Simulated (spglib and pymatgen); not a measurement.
## LaNd(CoO$_{3}$)$_{2}$ structure problem

```
LaNd(CoO3)2
1.0
    7.78900     0.00000     0.00000
    0.00000     5.45968     0.00000
    0.00000     0.00000     5.49601
La Nd Co O
2 2 4 12
Direct
  0.50000   0.24640   0.47172
  0.50000   0.75360   0.97172
  0.00000   0.25713   0.53930
  0.00000   0.74287   0.03930
  0.75212   0.75091   0.50014
  0.24788   0.24909   0.00014
  0.24788   0.75091   0.50014
  0.75212   0.24909   0.00014
  0.21120   0.53636   0.78625
  0.78880   0.46364   0.28625
  0.78880   0.53636   0.78625
  0.21120   0.46364   0.28625
  0.71940   0.96046   0.21015
  0.28060   0.03954   0.71015
  0.28060   0.96046   0.21015
  0.71940   0.03954   0.71015
  0.00000   0.17916   0.98679
  0.00000   0.82084   0.48679
  0.50000   0.31119   0.00909
  0.50000   0.68881   0.50909
```

Question: Compute the reciprocal basis b1, b2, b3 (a_i·b_j = 2π δ_ij).

Answer: rows in 1/Å:
```
0.8067  0.0000  0.0000
0.0000  1.1508  0.0000
0.0000  0.0000  1.1432
```

Zone volume 1.061 Å⁻³.

Question: How many irreducible k-points remain of a Γ-centred 6×8×8 mesh, with time reversal?

Answer: 100 of 384.

The structure is the DFT-relaxed one (GGA, GGA+U or r2SCAN) of Materials Project entry mp-1222992. Analysis: spglib and pymatgen, 0.01 Å.
